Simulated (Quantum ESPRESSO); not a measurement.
```
Cs2GaLiF6
1.0
    6.36088     0.00000     0.00000
   -3.18044     5.50868     0.00000
    0.00000     0.00000     5.17960
Cs Li Ga F
2 1 1 6
Direct
  0.66667   0.33333   0.73177
  0.33333   0.66667   0.26823
  0.00000   0.00000   0.50000
  0.00000   0.00000   0.00000
  0.27670   0.13835   0.22929
  0.72330   0.86165   0.77071
  0.86165   0.13835   0.22929
  0.13835   0.86165   0.77071
  0.86165   0.72330   0.22929
  0.13835   0.27670   0.77071
```
The geometry is a computed Materials Project entry, not a measured one. It is Cs2LiGaF6 in P-3m1; whether this form has been observed was not checked. Stability against distortions was not tested.

A lattice sum over point charges, one formal value an element (Cs +1, Li +1, Ga +3, F -1), with no Sternheimer factor, costs far less than a self-consistent run. Taken along the main axis of each site's self-consistent tensor, it gives:

```tsv
site	V along that axis, point charges (a.u.)
Cs (atoms 1, 2)	-0.001
Ga (atom 4)	0.006
F (atoms 5, 6, 7, 8, 9, 10)	0.089
```

Task: How do the values of PBE PAW (JTH datasets; density from pw.x of a modified build of Quantum ESPRESSO, gradients reconstructed from it by a script) compare?

Result: 
```json
[
 {"site": "Cs", "Vzz, PAW (a.u.)": "0.382", "PAW over point charges": "–"},
 {"site": "Ga", "Vzz, PAW (a.u.)": "-0.221", "PAW over point charges": "-35"},
 {"site": "F", "Vzz, PAW (a.u.)": "0.892", "PAW over point charges": "10.0"}
]
```
Along that axis the sign differs on Ga.  Cores are frozen. Against all-electron runs on small test molecules, this scheme's |Vzz| missed by −8 % on Ga, −6 to +4 % (−29 % in KF) on F. Cs had no test against all-electron runs. Spin–orbit coupling is left out, a limit on Cs.
